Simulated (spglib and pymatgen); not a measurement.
**Rb2BaPt2(CN)8 in P4/mmm**

Space group P4/mmm (No. 123); a = 7.863 Å, b = 7.863 Å, c = 7.028 Å, α = 90.00°, β = 90.00°, γ = 90.00°

```csv
atom,site,symmetry,x,y,z
Rb,2e,mmm.,0.0000,0.5000,0.5000
Ba,1c,4/mmm,0.5000,0.5000,0.0000
Pt,2g,4mm,0.0000,0.0000,0.2429
C,8r,..m,0.1790,0.1790,0.2401
N,8r,..m,0.2848,0.2848,0.2371
```

The cell is strained by +2 % along [100]; perpendicular directions and fractional coordinates are kept.

Question: Give the symmetry of the changed crystal and its independent sites.

Answer: Orthorhombic, point group mmm (order 8, from 16), Pearson symbol oP21. Geometry alone; nothing is said of energy. Sites in one of the equivalent settings:

Space group Pmmm (No. 47); a = 7.0278 Å, b = 7.8633 Å, c = 8.0206 Å, α = β = γ = 90.00°

```csv
atom,site,symmetry,x,y,z
Rb,1d,mmm,0.5000,0.0000,0.5000
Rb,1f,mmm,0.5000,0.5000,0.0000
Ba,1g,mmm,0.0000,0.5000,0.5000
Pt,2i,2mm,0.2429,0.0000,0.0000
C,8A,1,0.2401,0.1790,0.1790
N,8A,1,0.2371,0.2848,0.2848
```

The structure is the DFT-relaxed one (GGA, GGA+U or r2SCAN) of Materials Project entry mp-637582. (spglib and pymatgen; tolerance 0.01 Å.)
